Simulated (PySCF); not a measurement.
Gas-phase reaction: SiCl3F → Si + F + 3 Cl

Computed with PySCF and rigid-rotor harmonic-oscillator thermochemistry at 1 bar. † marks an energy on the PBE0/def2-TZVP geometry and frequencies; other levels use their own. MP2 and CCSD(T) freeze the core. 6-31G* has spherical d functions here. Open shells (unrestricted): Si (multiplicity 3), F (multiplicity 2), Cl (multiplicity 2); the rest are closed-shell singlets. Spin-orbit splitting is ignored; it lowers the true energy and changes the entropy of Si, F, Cl. B3LYP is the form with VWN-RPA correlation. MP2 isn't extrapolated to the basis-set limit. CCSD(T) isn't extrapolated to the basis-set limit.

MP2/def2-TZVPP† gives ΔH°(298 K) = 1834 kJ.

Task: What do B3LYP/6-31G*, B3LYP/def2-TZVP†, CCSD(T)/def2-SVP† give?

Result: B3LYP/6-31G*: 1665 kJ; B3LYP/def2-TZVP†: 1714 kJ; CCSD(T)/def2-SVP†: 1598 kJ. For scale, ΔH°(298 K) is 1834 kJ at this level, 1809 kJ at ωB97M-V/def2-TZVP†, and runs from 1252 to 2067 kJ over the 20 levels computed.
